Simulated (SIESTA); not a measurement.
Band structure of BiSb (P1, 2 atoms in the cell).

```xyz
2
Lattice="2.2263 1.2854 3.9752 -2.2263 1.2854 3.9752 0.0000 -2.5707 3.9752" Properties=species:S:1:pos:R:3 pbc="T T T"
Sb    -0.1103     0.0001     9.2434
Bi     0.1103    -0.0001     2.6819
```

Computed with LDA PW92, numerical atomic orbitals TZP, PseudoDojo LDA standard norm-conserving potentials (rewritten from UPF to PSML) (SIESTA).

Settings: XC.functional = LDA; XC.authors = PW92; potentials = PseudoDojo LDA standard; PAO.BasisSize = TZP; PAO.EnergyShift = 0.005 Ry; MeshCutoff = 400 Ry; kgrid.MonkhorstPack = 6 6 6; OccupationFunction = MP; OccupationMPOrder = 0; ElectronicTemperature = 0.272 eV; MaxSCFIterations = 150; SCF.Mixer.Method = Broyden; SCF.Mixer.Weight = 0.25; SCF.Mixer.History = 6.

The starting cell comes from a database of computed structures (which also holds hypothetical and non-ambient phases and stackings), without a prior relaxation at this level. Its atoms were displaced at random from the sites of space group no. 160. Spin-orbit coupling is off. Values carry the incompleteness of an atom-centred basis. The run gives no clean gap (levels at the Fermi energy touch, overlap or are partly filled at this smearing), which alone does not show that the compound is a metal.

Levels in eV from the Fermi level, bands 12 to 17:
```json
[
 {"point": "Γ", "12": "-6.29", "13": "-1.99", "14": "-1.41", "15": "-1.14", "16": "1.44", "17": "2.05"},
 {"point": "L", "12": "-9.77", "13": "-2.06", "14": "-1.93", "15": "-0.69", "16": "-0.01", "17": "1.40"},
 {"point": "B1", "12": "-8.93", "13": "-4.39", "14": "-4.07", "15": "-1.08", "16": "1.52", "17": "4.03"},
 {"point": "B", "12": "-9.31", "13": "-4.38", "14": "-4.07", "15": "-0.57", "16": "0.77", "17": "4.98"},
 {"point": "Z", "12": "-8.59", "13": "-1.86", "14": "-1.35", "15": "-0.65", "16": "0.20", "17": "1.44"},
 {"point": "X", "12": "-9.11", "13": "-4.62", "14": "-2.94", "15": "-2.29", "16": "2.60", "17": "3.28"},
 {"point": "Q", "12": "-9.18", "13": "-4.65", "14": "-2.70", "15": "-2.50", "16": "2.44", "17": "3.37"},
 {"point": "F", "12": "-8.70", "13": "-4.65", "14": "-3.22", "15": "-2.96", "16": "1.50", "17": "5.14"},
 {"point": "P1", "12": "-8.92", "13": "-4.62", "14": "-2.83", "15": "-2.31", "16": "1.96", "17": "3.71"},
 {"point": "P", "12": "-9.26", "13": "-4.58", "14": "-2.77", "15": "-2.26", "16": "2.41", "17": "3.49"}
]
```

No band crosses the Fermi level by more than 0.03 eV along this path.

Higher empty bands are left out: an atom-centred basis made for the valence describes them poorly.
